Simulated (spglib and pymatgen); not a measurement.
```cif
data_B12Nb10
_chemical_formula_sum 'Nb10 B12'
_space_group_name_H-M_alt 'Cmmm'
_space_group_IT_number 65
_space_group_name_Hall '-C 2 2'
_cell_length_a 3.16671
_cell_length_b 22.89099
_cell_length_c 3.31689
_cell_angle_alpha 90.000
_cell_angle_beta 90.000
_cell_angle_gamma 90.000
loop_
_space_group_symop_operation_xyz
  'x, y, z'
  '-x, -y, -z'
  '-x, -y, z'
  'x, y, -z'
  'x, -y, -z'
  '-x, y, z'
  '-x, y, -z'
  'x, -y, z'
  'x+1/2, y+1/2, z'
  '-x+1/2, -y+1/2, -z'
  '-x+1/2, -y+1/2, z'
  'x+1/2, y+1/2, -z'
  'x+1/2, -y+1/2, -z'
  '-x+1/2, y+1/2, z'
  '-x+1/2, y+1/2, -z'
  'x+1/2, -y+1/2, z'
loop_
_atom_site_label
_atom_site_type_symbol
_atom_site_symmetry_multiplicity
_atom_site_Wyckoff_symbol
_atom_site_fract_x
_atom_site_fract_y
_atom_site_fract_z
_atom_site_occupancy
Nb1 Nb 2 a 0.00000 0.00000 0.00000 1
Nb2 Nb 4 i 0.00000 0.38576 0.00000 1
Nb3 Nb 4 j 0.50000 0.30566 0.50000 1
B1 B 4 j 0.50000 0.41835 0.50000 1
B2 B 4 i 0.00000 0.27251 0.00000 1
B3 B 4 j 0.50000 0.03963 0.50000 1
```

Q: Which lines does a powder of this crystal give with Cu Kα radiation (λ = 1.54184 Å)?

A: Simulated powder pattern, Cu Kα, λ = 1.54184 Å (kinematic, ideal powder, no thermal factors, no anomalous dispersion; the 30 strongest lines at most, above 1 %, up to 2θ = 90°):

```csv
2θ (°),I/Imax (%),hkl
15.48,2.7,(040)
23.32,5.7,(060)
26.88,3.2,(001)
28.01,49,(021)
31.17,8.5,(041)
34.44,100,(150)
35.88,2.5,(061)
39.36,28,(0 10 0)
39.54,9.8,(111)
39.62,2.6,(170)
41.15,98,(131)
41.69,68,(081)
44.22,4.1,(151)
45.75,2.4,(190)
48.53,13,(171)
52.63,11,(1 11 0)
53.87,3.7,(191)
55.40,18,(002)
58.27,16,(200)
65.21,4.0,(0 16 0)
65.87,8.9,(221)
66.88,28,(152)
67.04,29,(1 13 1)
68.22,7.7,(1 15 0)
70.06,9.9,(0 10 2)
72.60,8.9,(2 10 0)
74.18,24,(281)
79.93,6.4,(1 11 2)
80.97,11,(0 18 1)
84.62,11,(202)
```

Coordinates from mp-1102394 of the Materials Project (computed, not measured). By spglib and pymatgen, symprec 0.01 Å.
